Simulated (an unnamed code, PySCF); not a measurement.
Conformers of C4H10O (SMILES CCOCC), B3LYP-D3(BJ)/def2-TZVP minima from an xTB search, which can miss the lowest.
Conformer 1 (charge 0, multiplicity 1, Z-matrix in Å and degrees):
```
O
C 1 1.4147
H 2 1.0998 1 109.84
H 2 1.0998 3 107.16 1 -119.26
C 1 1.4147 2 113.34 3 -58.64
H 5 1.0998 1 109.84 2 -58.59
H 5 1.0998 6 107.16 1 -119.26
C 5 1.5134 6 110.61 7 -120.66
H 8 1.0908 5 110.54 6 -60.69
H 8 1.0908 9 108.31 5 121.24
H 8 1.0915 9 108.52 10 117.62
C 2 1.5134 3 110.62 4 -120.66
H 12 1.0908 2 110.54 3 -60.63
H 12 1.0908 13 108.31 2 121.23
H 12 1.0915 13 108.52 14 117.62
```

Cores are frozen in the correlated methods. CBS: X⁻³ extrapolation of the correlation energy, Hartree–Fock from the larger set. MP2 and its Hartree–Fock in cc-pVTZ are density fitted. Rows in 6-31G* carry no dispersion term and start afresh at each structure (6-31G* with six Cartesian d functions).

Codes used: the unnamed code with Gaussian orbitals; PySCF for 6-31G* rows. Each number belongs to the level named beside it.

Electronic energies of 4 conformers above conformer 1 (kcal/mol):

```json
[
 {"level": "PBE/def2-TZVPP", "conformer 1": "0.00", "conformer 2": "1.44", "conformer 3": "2.83", "conformer 4": "3.40"},
 {"level": "B3LYP/6-31G*", "conformer 1": "0.00", "conformer 2": "1.37", "conformer 3": "2.60", "conformer 4": "3.24"},
 {"level": "wB97M-V/def2-TZVPP", "conformer 1": "0.00", "conformer 2": "1.30", "conformer 3": "2.53", "conformer 4": "2.92"},
 {"level": "MP2/CBS(cc-pVDZ, cc-pVTZ) + ΔCCSD(T)/cc-pVDZ", "conformer 1": "0.00", "conformer 2": "1.26", "conformer 3": "2.46", "conformer 4": "2.97"}
]
```

Question: Give Boltzmann populations at 298.15 K for each level, counting each conformer once and leaving out zero-point, thermal and symmetry terms.

Answer: 
Weights exp(−E/RT) with RT = 0.5925 kcal/mol, divided by their sum:
- PBE/def2-TZVPP: 91 %, 8 %, 1 %, 0 %
- B3LYP/6-31G*: 90 %, 9 %, 1 %, 0 %
- wB97M-V/def2-TZVPP: 88 %, 10 %, 1 %, 1 %
- MP2/CBS(cc-pVDZ, cc-pVTZ) + ΔCCSD(T)/cc-pVDZ: 88 %, 10 %, 1 %, 1 %
The share of conformer 1 runs from 88 to 91 % over these levels.
